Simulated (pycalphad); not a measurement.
All values are pycalphad results on the COST 507 light-alloy database (1999) (1 atm), not direct measurements. The data set is of 1999 and partly superseded. Phase fractions are per mole of atoms.

Task: Give the equilibrium state of Cu-16.6Cr (at.%) at 1500 K.

Result: liquid, fraction 0.868, with 3.9 Cr at.%; bcc, fraction 0.132, with >99.99 Cr at.%.

Task: Give the equilibrium state of Cu-16.6Cr (at.%) at 975 K.

Result: 
```
T = 975.00 K, P = 101325 Pa, N = 1 mol of atoms
G = -43144 J/mol, H = 18234 J/mol, S = 62.95 J/(mol K)  (SER reference)
chemical potentials (J/mol): Cu -44705, Cr -35302
phase             fraction      x(Cu)      x(Cr)
FCC_A1              0.8342     0.9997   0.000295
BCC_A2              0.1658   1.37e-11     1.0000
```

FCC_A1 is fcc; BCC_A2 is bcc.
